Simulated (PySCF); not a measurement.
Gas-phase reaction: AlCl + H + Cl → AlHCl₂

Computed with PySCF and rigid-rotor harmonic-oscillator thermochemistry at 1 bar. † marks an energy on the PBE0/def2-TZVP geometry and frequencies; other levels use their own. MP2 and CCSD(T) freeze the core. 6-31G* has spherical d functions here. Open shells (unrestricted): H (multiplicity 2), Cl (multiplicity 2, electronic degeneracy 6); the rest are closed-shell singlets. Spin-orbit splitting is ignored; it lowers the true energy and changes the entropy of Cl. AlHCl₂: computed as isolated molecules; such fragments, hydroxides, amides, oligomers or adducts are transient or little studied in the gas. MP2 isn't extrapolated to the basis-set limit; its ΔH°(298 K) is -625.0 kJ in def2-SVP and -651.4 kJ in def2-TZVPP. CCSD(T) isn't extrapolated to the basis-set limit; its ΔH°(298 K) is -607.9 kJ in def2-SVP and -632.7 kJ in def2-TZVPP. The harmonic model lacks anharmonicity and excited electronic states, which grow with temperature; levels with a mode under 35 cm⁻¹ are left out.

ΔH° and ΔS° at 298 K: CCSD(T)/def2-TZVPP† -633 kJ, -222 J/K; HF/6-31G* -504 kJ, -224 J/K; M06-2X/def2-TZVP† -637 kJ, -222 J/K; MP2/def2-TZVPP† -651 kJ, -222 J/K.

**Question.** With the heat capacities included, give log10 K (1 bar) at 500, 600, 800, 1000, 2500 K from CCSD(T)/def2-TZVPP†, HF/6-31G*, M06-2X/def2-TZVP†, MP2/def2-TZVPP†.

**Answer.** 
```
T (K)  CCSD(T)/def2-TZVPP†  HF/6-31G*  M06-2X/def2-TZVP†  MP2/def2-TZVPP†
-----  -------------------  ---------  -----------------  ---------------
500                   54.4       40.9               54.8             56.4
600                   43.3       32.1               43.7             45.0
800                   29.5       21.0               29.8             30.7
1000                  21.2       14.4               21.4             22.2
2500                   1.2       -1.6                1.3              1.6
```
